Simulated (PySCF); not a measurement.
Computed IR spectrum (relative IR intensity) of a molecule C2H3ClO2Si. Coordinates come from a B3LYP-D3(BJ)/def2-SVP optimisation. Other conformers were not sampled. Computed with B3LYP-D3(BJ)/def2-SVP run with PySCF. Frequencies are harmonic and unscaled.

Lines under 2 % of the strongest are left out, and lines within 2 cm⁻¹ are merged.

| ν (cm⁻¹) | relative intensity |
|---|---|
| 312 | 6.0 |
| 510 | 19 |
| 584 | 27 |
| 742 | 18 |
| 756 | 7.9 |
| 827 | 14 |
| 871 | 100 |
| 887 | 27 |
| 1079 | 61 |
| 1213 | 58 |
| 1333 | 2.9 |
| 1675 | 21 |
| 2333 | 31 |

**Question.** Pick the molecule that these values belong to.
(A) Cl[SiH]1OC=CO1
(B) O=C1CO[Si@H]1Cl
(C) O[Si@]1(Cl)C=CO1
(D) O=C1C[Si@@H](Cl)O1

**Answer.** A, Cl[SiH]1OC=CO1
